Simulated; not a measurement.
## CsLiBr2 (P4/nmm):Ga_Li, thermodynamic levels from a 48-atom cell

Wanted: the transition levels of a substitutional impurity in CsLiBr2 (P4/nmm), from a cell of 48 host atoms with 1 Li taken out and 1 Ga put in.

Calculated with an electronic-structure code; place-levels on LDA runs: charge-transition levels and formation energies with image-charge correction and potential alignment at the atomic sites.

### 1. Set-up

The cell holds 48 atoms: 12 Cs, 11 Li, 24 Br and 1 Ga. Its edges and angles: a = 11.178 Å, b = 14.139 Å, c = 9.537 Å, α = 90.0°, β = 90.0°, γ = 108.4°. It derives from CsLiBr2 (space group P4/nmm). Nearest the centre at fractional (0.500, 0.500, 0.916): Ga35 at 0.00 Å, Br38 at 2.43 Å, Br45 at 2.63 Å, Br20 at 2.63 Å, Br24 at 2.63 Å, Br47 at 2.63 Å, Cs26 at 3.64 Å, Li33 at 3.88 Å.

Structure file:

```xyz
48
Lattice="9.9981 4.9990 0.0000 -9.9981 9.9981 0.0000 0.0000 0.0000 9.5370" Properties=species:S:1:pos:R:3 pbc="T T T"
Cs    0.0000    2.4995    2.8388
Cs    4.9990    2.4995    2.8388
Cs    4.9990    7.4985    2.8388
Cs   -2.4995    4.9990    6.6982
Cs    2.4995    4.9990    6.6982
Cs    7.4985    4.9990    6.6982
Li   -2.4995    4.9990    0.8031
Li    2.4995    4.9990    0.8031
Li    7.4985    4.9990    0.8031
Li    0.0000    2.4995    8.7339
Li    4.9990    2.4995    8.7339
Li    4.9990    7.4985    8.7339
Br    0.0000    2.4995    6.3042
Br    4.9990    2.4995    6.3042
Br    4.9990    7.4985    6.3042
Br   -2.4995    4.9990    3.2328
Br    2.4995    4.9990    3.2328
Br    7.4985    4.9990    3.2328
Br    0.0000    0.0000    0.0000
Br    0.0000    4.9990    0.0000
Br    4.9990    4.9990    0.0000
Br   -2.4995    2.4995    0.0000
Br    2.4995    2.4995    0.0000
Br    2.4995    7.4985    0.0000
Cs   -4.9990    7.4985    2.8388
Cs    0.0000    7.4985    2.8388
Cs    0.0000   12.4976    2.8388
Cs   -7.4985    9.9981    6.6982
Cs   -2.4995    9.9981    6.6982
Cs    2.4995    9.9981    6.6982
Li   -7.4985    9.9981    0.8031
Li   -2.4995    9.9981    0.8031
Li    2.4995    9.9981    0.8031
Li   -4.9990    7.4985    8.7339
Ga    0.0000    7.4985    8.7339
Li    0.0000   12.4976    8.7339
Br   -4.9990    7.4985    6.3042
Br    0.0000    7.4985    6.3042
Br    0.0000   12.4976    6.3042
Br   -7.4985    9.9981    3.2328
Br   -2.4995    9.9981    3.2328
Br    2.4995    9.9981    3.2328
Br   -4.9990    4.9990    0.0000
Br   -4.9990    9.9981    0.0000
Br    0.0000    9.9981    0.0000
Br   -7.4985    7.4985    0.0000
Br   -2.4995    7.4985    0.0000
Br   -2.4995   12.4976    0.0000
```

Known beforehand: the electronic dielectric constant, (3.20, 3.20, 3.10), and the static one, (7.35, 7.35, 5.73), computed on the host (DFPT, LDA).

The cell's shortest repeat is 9.5 Å.

### 2. Charge states

Levels follow from differences of total energies between charge states, each relaxed by itself.

Random displacements of about 0.05 Å break the site symmetry at the start, so that the relaxation can reach a distorted minimum if there is one. Forces are taken at the zone centre alone. The cell holds 1 electron fewer than the neutral one, with a uniform background that keeps it neutral on the whole. The electron count is odd, so at least one spin is unpaired; this run locks the moment at 1 μB.

One state's input; the others differ in charge, spin, start and seed, and in occupations where the table says so.

Input file qp1_M1.relax/input.yaml:

```yaml
crystal:
  lattice:
    - [9.99806029, 4.99903015, 0.0]
    - [-4.99903015, 4.99903015, 0.0]
    - [0.0, 0.0, 9.53701815]
  atoms:
    - { symbol: Cs, position: [0.16666667, 0.33333333, 0.29766324] }
    - { symbol: Cs, position: [0.5, 0.0, 0.29766324] }
    - { symbol: Cs, position: [0.83333333, 0.66666667, 0.29766324] }
    - { symbol: Cs, position: [0.16666667, 0.83333333, 0.70233676] }
    - { symbol: Cs, position: [0.5, 0.5, 0.70233676] }
    - { symbol: Cs, position: [0.83333333, 0.16666667, 0.70233676] }
    - { symbol: Li, position: [0.16666667, 0.83333333, 0.08420599] }
    - { symbol: Li, position: [0.5, 0.5, 0.08420599] }
    - { symbol: Li, position: [0.83333333, 0.16666667, 0.08420599] }
    - { symbol: Li, position: [0.16666667, 0.33333333, 0.91579401] }
    - { symbol: Li, position: [0.5, 0.0, 0.91579401] }
    - { symbol: Li, position: [0.83333333, 0.66666667, 0.91579401] }
    - { symbol: Br, position: [0.16666667, 0.33333333, 0.6610246] }
    - { symbol: Br, position: [0.5, 0.0, 0.6610246] }
    - { symbol: Br, position: [0.83333333, 0.66666667, 0.6610246] }
    - { symbol: Br, position: [0.16666667, 0.83333333, 0.3389754] }
    - { symbol: Br, position: [0.5, 0.5, 0.3389754] }
    - { symbol: Br, position: [0.83333333, 0.16666667, 0.3389754] }
    - { symbol: Br, position: [0.0, 0.0, 0.0] }
    - { symbol: Br, position: [0.33333333, 0.66666667, 0.0] }
    - { symbol: Br, position: [0.66666667, 0.33333333, 0.0] }
    - { symbol: Br, position: [0.0, 0.5, 0.0] }
    - { symbol: Br, position: [0.33333333, 0.16666667, 0.0] }
    - { symbol: Br, position: [0.66666667, 0.83333333, 0.0] }
  supercell: [1, 2, 1]
  defects: [{ substitution: { at: 34, symbol: Ga } }]
total_charge: 1
basis:
  ecutwfc: 420
  xc_grid: 2
hamiltonian:
  xc: lda
kpoints:
  mp_grid: { grid: [1, 1, 1] }
magnetization:
  spin_polarized: true
  initial_magnetization: 1
  spin_locking: { lock_magnetization: hard }
scf:
  occupations: { method: fixed }
  max_iter: 60
output:
  forces: true
  charged_corrections: { epsilon: [3.2, 3.2, 3.1], static_epsilon: [7.35, 7.35, 5.73] }
relax:
  f_tol: 0.03
  max_steps: 80
  random_displacement: { amplitude: 0.05, seed: 5369 }
checkpoint:
  write: "../qp1_M1.relax.run"
  compress: false
  write_wavefunctions: true
  write_every: 100000
```

The run is started by

```
$ dft run input.yaml --threads 4 --pin off --max-ram 6594MiB --backend cpu --events-out ev --progress --plain --runs-dir out
```

Defect states can disperse in a cell of this size, so the energy is taken again at a 2×2×2 shifted mesh, on the relaxed structure.

The run of this state that the levels use, under LDA:

Input file qp1_M1.point/input.yaml:

```yaml
crystal:
  checkpoint: "../qp1_M1.relax.run"
  host: checkpoint
total_charge: 1
basis:
  ecutwfc: 420
  xc_grid: 2
hamiltonian:
  xc: lda
kpoints:
  mp_grid: { grid: [2, 2, 2], shift: [0.5, 0.5, 0.5] }
magnetization:
  spin_polarized: true
  initial_magnetization: 1
  spin_locking: { lock_magnetization: hard }
scf:
  occupations: { method: fermi_dirac, width: 0.01 }
  max_iter: 60
output:
  forces: true
  eigenvalues: true
  charged_corrections:
    epsilon: [3.2, 3.2, 3.1]
    static_epsilon: [7.35, 7.35, 5.73]
    defect_position: [0.5, 0.5, 0.917516]
  eigenstates: { localisation: true }
  populations: true
  efg: {}
  band_densities: [{ bands: [v1, v1] }, { bands: [c1, c1] }]
  write_density: true
  write_potential: true
  volumetric_format: npy
checkpoint:
  write: "../qp1_M1.point.run"
  compress: false
  write_wavefunctions: false
  write_every: 100000
```

Relaxations under LDA at the zone centre alone; times on 4 threads of Arm Neoverse V2, shared host:

```tsv
charge	moment (μB)	occupations	outcome	steps	largest displacement against the far atoms (Å)	time
0	0	fixed	converged	6	0.38	28 s
+1	1	fixed	converged	5	0.14	49 s
+2	0	fixed	converged	8	0.27	37 s
```

Single points under LDA at a 2×2×2 shifted mesh; times on 4 threads of Arm Neoverse V2, shared host:

```tsv
charge	moment (μB)	occupations	outcome	time
0	0	fermi-dirac	converged	85 s
+1	1	fermi-dirac	converged	3.4 min
+2	0	fermi-dirac	converged	88 s
```

Distances (Å) from Ga35 to the nearest atoms after relaxation with LDA:

```tsv
charge	moment (μB)	1.	2.	3.	4.	5.	6.
0	0	Br 2.75	Br 2.83	Br 2.83	Br 2.86	Br 2.86	Cs 3.45
+1	1	Br 2.47	Br 2.62	Br 2.63	Br 2.63	Br 2.63	Cs 3.53
+2	0	Br 2.34	Br 2.41	Br 2.41	Br 2.51	Br 2.51	Cs 3.70
```

### 3. Levels against the band edges, LDA

A charged cell interacts with its images and the background, and its potential has another zero than the host's. place-levels removes the first by a point-charge model, screened by the static dielectric constant since the ions have relaxed around the charge, and the second by comparing potentials at atoms far from the defect.

The host is a run of the defect-free crystal in the same cutoffs, grids and k-points, so that basis and sampling errors cancel in part in the differences. The host is run in a cell of 24 atoms on a matching mesh. Its band edges are searched through the zone by a band path, so the gap is smaller than, or equal to, that on the mesh. Chemical potentials are energies per atom of Li (bcc) and Ga (alpha-Ga (Cmce)), run with the same functional and cutoff.

Input file levels.point.yaml:

```yaml
host:
  run: host.point.run
states: [q0.point.run, qp1_M1.point.run, qp2.point.run]
geometry_from:
  q0.point.run: q0.relax.run
  qp1_M1.point.run: qp1_M1.relax.run
  qp2.point.run: qp2.relax.run
  host.point.run: host.relax.run
chemical_potentials:
  Li:
    energy: -201.638948
    dataset: "<sha256 of the dataset>"
  Ga:
    energy: -3706.979662
    dataset: "<sha256 of the dataset>"
```

The run is started by

```
$ dft place-levels levels.point.yaml -- --threads 4 --pin off --max-ram 6594MiB
```

Numbers of over 12 decimals in the logs are rounded to 6 here.

Output:

```text
[... repeated set-up lines and file paths are left out, and long positions are rounded to six places ...]
(+2/+1) 1.049 eV above the valence edge, 3.224 eV under the conduction edge
(+1/0) 1.172 eV above the valence edge, 3.101 eV under the conduction edge
formation energy of charge +2: +0.589 eV with the Fermi level at the valence edge
formation energy of charge +1: +1.639 eV with the Fermi level at the valence edge
formation energy of charge 0: +2.811 eV with the Fermi level at the valence edge
  edges by lda, gap 4.273 eV; the host is sampled to repeats of 29.39 Å
  the defect's cells are sampled to repeats of 29.39 Å, like sampling
  charge +2: -136722.7592 eV with its correction of +1.324 eV, at epsilon [7.35, 7.35, 5.73], aligned at sites: +0.1329 eV, mean over 33 atomic sites at or beyond 4.77 Å from the host's site at [0.5000, 0.5000, 0.9169] by the defect at [0.5000, 0.5000, [...]
  charge +1: -136719.0420 eV with its correction of +0.398 eV, at epsilon [7.35, 7.35, 5.73], aligned at sites: +0.1333 eV, mean over 33 atomic sites at or beyond 4.77 Å from the host's site at [0.5000, 0.5000, 0.9169] by the defect at [0.5000, 0.5000, [...]
  charge 0: +0.000 eV for its dipole among its images, +0.004 omitted
  of states[2] (qp2.point.run): how wide its charge is, is not read beside other atoms or cores, and a band state would take no correction. [...]
  of states[1] (qp1_M1.point.run): how wide its charge is, is not read beside other atoms or cores, and a band state would take no correction. [...]
  of states[0] (q0.point.run): its displacements don't fall off away from the defect: farther atoms stand 0.044 Å off the host's places. [...]
```

Wall time 0.16 s (4 threads of Arm Neoverse V2, shared host).

Under LDA the gap is 4.27 eV, (+2/+1) 1.05, (+1/0) 1.17 eV.

Levels between the charges placed, in eV above the valence top:

```tsv
	gap (eV)	(+2/+1)	(+1/0)
LDA	4.27	1.05	1.17
```

Corrections by state:

```tsv
charge	moment (μB)	image terms and alignment (eV)	band filling (eV)	ε used	over the lowest of its charge, as the program ranks them, band filling apart (eV)
+2	0.0	1.324	-	principal values (5.73, 7.35, 7.35)	0.000
+1	1.0	0.398	-	principal values (5.73, 7.35, 7.35)	0.000
0	0.0	0.000	-	-	0.000
```

From the program's caveats on the states, each cut to its opening words:

- charge +2, +1 (1 μB): how wide its charge is, is not read beside other atoms or cores, and a band state would take no correction
- charge +2: its alignment with the host at atomic sites is doubtful: the mean over the far sites moves by +0.1361 eV from their farther parts to their nearer, more than [...]
- charge +2: the far atoms show a dipole or second moment of the defect's charge, for which the correction takes or leaves out 0.129 eV: further moments aren't read, and [...]
- charge +2: its sublattices stand up to 0.0584 Å off the host's, which by the two runs' forces adds about -0.05 eV to its energy against the host's, and moves the band [...]
- charge +2: its displacements don't fall off away from the defect: farther atoms stand 0.079 Å off the host's places
- charge +1 (1 μB): its alignment with the host at atomic sites is doubtful: the mean over the far sites moves by +0.0543 eV from their farther parts to their nearer, more than [...]
- charge +1 (1 μB): its sublattices stand up to 0.0284 Å off the host's, which by the two runs' forces adds about -0.02 eV to its energy against the host's, and moves the band [...]
- charge +1 (1 μB): it set out from the moments of a save, which an earlier run chose
- charge 0: its displacements don't fall off away from the defect: farther atoms stand 0.044 Å off the host's places

Chemical potentials of the elements' reference phases, run alike. Formation energies (elemental references), with the Fermi level at the valence top and at the conduction bottom (gap 4.27 eV):

```tsv
charge	at valence top (eV)	at conduction bottom (eV)	correction included (eV)
+2	0.59	9.14	1.32
+1	1.64	5.91	0.40
0	2.81	2.81	0.00
```

```json
{"Fermi level (eV)": "0.00", "lowest formation energy (eV)": "0.59"}
{"Fermi level (eV)": "0.39", "lowest formation energy (eV)": "1.37"}
{"Fermi level (eV)": "0.78", "lowest formation energy (eV)": "2.14"}
{"Fermi level (eV)": "1.16", "lowest formation energy (eV)": "2.80"}
{"Fermi level (eV)": "1.55", "lowest formation energy (eV)": "2.81"}
{"Fermi level (eV)": "1.94", "lowest formation energy (eV)": "2.81"}
{"Fermi level (eV)": "2.33", "lowest formation energy (eV)": "2.81"}
{"Fermi level (eV)": "2.72", "lowest formation energy (eV)": "2.81"}
{"Fermi level (eV)": "3.11", "lowest formation energy (eV)": "2.81"}
{"Fermi level (eV)": "3.50", "lowest formation energy (eV)": "2.81"}
{"Fermi level (eV)": "3.88", "lowest formation energy (eV)": "2.81"}
{"Fermi level (eV)": "4.27", "lowest formation energy (eV)": "2.81"}
```

### 4. The same at the relaxations' own k-points

The relaxations' own energies give the levels at their sampling, for comparison.

Input file levels.relax_mesh.yaml:

```yaml
host:
  run: host.relax.run
states: [q0.relax.run, qp1_M1.relax.run, qp2.relax.run]
chemical_potentials:
  Li:
    energy: -201.638948
    dataset: "<sha256 of the dataset>"
  Ga:
    energy: -3706.979662
    dataset: "<sha256 of the dataset>"
```

The run is started by

```
$ dft place-levels levels.relax_mesh.yaml -- --threads 4 --pin off --max-ram 6594MiB
```

Output:

```text
(+2/+1) 0.893 eV above the valence edge, 3.359 eV under the conduction edge
(+1/0) 1.024 eV above the valence edge, 3.228 eV under the conduction edge
formation energy of charge +2: +0.662 eV with the Fermi level at the valence edge
formation energy of charge +1: +1.555 eV with the Fermi level at the valence edge
formation energy of charge 0: +2.579 eV with the Fermi level at the valence edge
  edges by lda, gap 4.252 eV; the host is sampled to repeats of 9.54 Å
[... the lines on each state left out ...]
```

Run time: 0.09 s. Hardware: 4 threads.

Levels between neighbouring charges, in eV above the valence top:

```tsv
	gap (eV)	(+2/+1)	(+1/0)
the zone centre alone	4.25	0.89	1.02
a 2×2×2 shifted mesh	4.27	1.05	1.17
```

Going from the zone centre alone to a 2×2×2 shifted mesh moves the levels that carry no band-filling term by up to 0.16 eV and formation energies against the elements by up to 0.23 eV.

### 5. Levels against the band edges, PBEsol

PBEsol on the same structure is run to see how far the result rests on the functional, though not on the errors that semilocal functionals share; the sampling changes too, to the zone centre alone, so differences hold both changes.

Input file qp1_M1.pbesol/input.yaml:

```yaml
crystal:
  checkpoint: "../qp1_M1.relax.run"
  host: checkpoint
total_charge: 1
basis:
  ecutwfc: 420
  xc_grid: 2
hamiltonian:
  xc: pbesol
kpoints:
  mp_grid: { grid: [1, 1, 1] }
magnetization:
  spin_polarized: true
  initial_magnetization: 1
  spin_locking: { lock_magnetization: hard }
scf:
  occupations: { method: fermi_dirac, width: 0.01 }
  max_iter: 60
output:
  forces: true
  eigenvalues: true
  charged_corrections:
    epsilon: [3.2, 3.2, 3.1]
    static_epsilon: [7.35, 7.35, 5.73]
    defect_position: [0.5, 0.5, 0.917516]
checkpoint:
  read: "../qp1_M1.relax.run"
  write: "../qp1_M1.pbesol.run"
  compress: false
  write_wavefunctions: false
  write_every: 100000
```

Elapsed: 18 s, on 4 threads; peak memory 2 GiB.

Input file levels.pbesol.yaml:

```yaml
host:
  run: host.pbesol.run
states: [q0.pbesol.run, qp1_M1.pbesol.run, qp2.pbesol.run]
geometry_from:
  q0.pbesol.run: q0.relax.run
  qp1_M1.pbesol.run: qp1_M1.relax.run
  qp2.pbesol.run: qp2.relax.run
  host.pbesol.run: host.relax.run
chemical_potentials:
  Li:
    energy: -202.99658
    dataset: "<sha256 of the dataset>"
  Ga:
    energy: -3743.200989
    dataset: "<sha256 of the dataset>"
```

The run is started by

```
$ dft place-levels levels.pbesol.yaml -- --threads 4 --pin off --max-ram 6594MiB
```

Output:

```text
(+2/+1) 0.886 eV above the valence edge, 3.575 eV under the conduction edge
(+1/0) 1.086 eV above the valence edge, 3.376 eV under the conduction edge
formation energy of charge +2: +0.652 eV with the Fermi level at the valence edge
formation energy of charge +1: +1.538 eV with the Fermi level at the valence edge
formation energy of charge 0: +2.624 eV with the Fermi level at the valence edge
  edges by pbesol, gap 4.462 eV; the host is sampled to repeats of 9.54 Å
[... the lines on each state left out ...]
```

It took 0.15 s on 4 threads.

Under PBEsol the gap is 4.46 eV, (+2/+1) 0.89, (+1/0) 1.09 eV.

### 6. place-levels, r2SCAN

r2SCAN on the same structure is run to see how far the result rests on the functional, though not on the errors that semilocal functionals share.

qp1_M1.r2scan/input.yaml, as its differences from qp1_M1.pbesol/input.yaml of step 5:

```diff
@@ -5,6 +5,6 @@
 basis:
-  ecutwfc: 420
+  ecutwfc: 500
   xc_grid: 2
 hamiltonian:
-  xc: pbesol
+  xc: r2scan
 kpoints:
@@ -26,4 +26,3 @@
 checkpoint:
-  read: "../qp1_M1.relax.run"
-  write: "../qp1_M1.pbesol.run"
+  write: "../qp1_M1.r2scan.run"
   compress: false
```

Run time: 51 s. Hardware: 4 threads; peak memory 3.2 GiB.

Input file levels.r2scan.yaml:

```yaml
host:
  run: host.r2scan.run
states: [q0.r2scan.run, qp1_M1.r2scan.run, qp2.r2scan.run]
geometry_from:
  q0.r2scan.run: q0.relax.run
  qp1_M1.r2scan.run: qp1_M1.relax.run
  qp2.r2scan.run: qp2.relax.run
  host.r2scan.run: host.relax.run
chemical_potentials:
  Li:
    energy: -205.1324
    dataset: "<sha256 of the dataset>"
  Ga:
    energy: -3790.266927
    dataset: "<sha256 of the dataset>"
```

The run is started by

```
$ dft place-levels levels.r2scan.yaml -- --threads 4 --pin off --max-ram 6594MiB
```

Output:

```text
(+2/+1) 1.190 eV above the valence edge, 4.167 eV under the conduction edge
(+1/0) 1.453 eV above the valence edge, 3.904 eV under the conduction edge
formation energy of charge +2: +0.515 eV with the Fermi level at the valence edge
formation energy of charge +1: +1.704 eV with the Fermi level at the valence edge
formation energy of charge 0: +3.157 eV with the Fermi level at the valence edge
  edges by r2scan, gap 5.357 eV; the host is sampled to repeats of 9.54 Å
[... the lines on each state left out ...]
```

It took 0.15 s on 4 threads.

Under r2SCAN the gap is 5.36 eV, (+2/+1) 1.19, (+1/0) 1.45 eV; the stage before (PBEsol) gave a gap of 4.46 eV and levels within 0.37 eV of these.

### 7. Side by side

Levels between neighbouring charges, in eV above each run's own valence top:

```tsv
	gap (eV)	(+2/+1)	(+1/0)	CPU time a state at this stage (restarts are quicker than cold starts)
LDA, 2×2×2 shifted mesh	4.27	1.05	1.17	8 min
PBEsol on LDA structures, zone centre alone	4.46	0.89	1.09	46 s
r2SCAN on LDA structures, zone centre alone	5.36	1.19	1.45	1.8 min
```

### 8. Summary of results

```
gap of the host                                                             : 4.27 eV (LDA)
level (plus 2/plus 1)                                                       : 1.05 eV above the valence top
level (plus 1/0)                                                            : 1.17 eV above the valence top
lowest of the charges placed, just above the valence top (0.02 eV)          : +2
lowest of the charges placed, just below the conduction bottom (0.02 eV)    : 0
lowest formation energy at mid-gap of the charges run, elemental references : 2.81 eV
```

In words: Of the charges placed (0, +1 and +2), the lowest changes at 1.05 eV (+2/+1) and 1.17 eV (+1/0) above the valence top, in a gap of 4.27 eV. Charges above +2 and below 0 were not placed, so these runs say nothing of levels that involve them. States placed: +2 at 0 μB; +1 at 1 μB; 0 at 0 μB. Other spin states or structures, where not listed, weren't placed. Ga is taken at its element; compounds, which aren't counted here, bound the chemical potentials and would shift these formation energies. Going from the zone centre alone to a 2×2×2 shifted mesh moves the levels that carry no band-filling term by up to 0.16 eV and formation energies against the elements by up to 0.23 eV. The program doubts the alignment of potentials for at least one state, a sign that the cell is small. Keep in mind: LDA makes the gap too small and tends to spread out bound carriers; spin–orbit coupling, which can matter with heavy atoms, is left out; force components of up to 0.21 eV/Å remain in a run at the final settings.

[Logs are printed without paths, hosts, clocks, repeated set-up lines and the standing remarks that a program may print on its own settings, such as how far it seeks lower states.]

[Hosts, paths, dates, database ids (printed as entryN), source tags and the programs' standing remarks are cut or masked in the printed files.]

[Where a table of states has a column of steps, it counts the stored structures, which are thinned; the runs took as many ionic steps or more.]

[A defect's name tells the site on which it was built; relaxed atoms can leave that site.]

[For some hosts the program warned that the k-mesh of the response run may be too coarse for force constants and the static dielectric constant; such warnings are not shown here.]
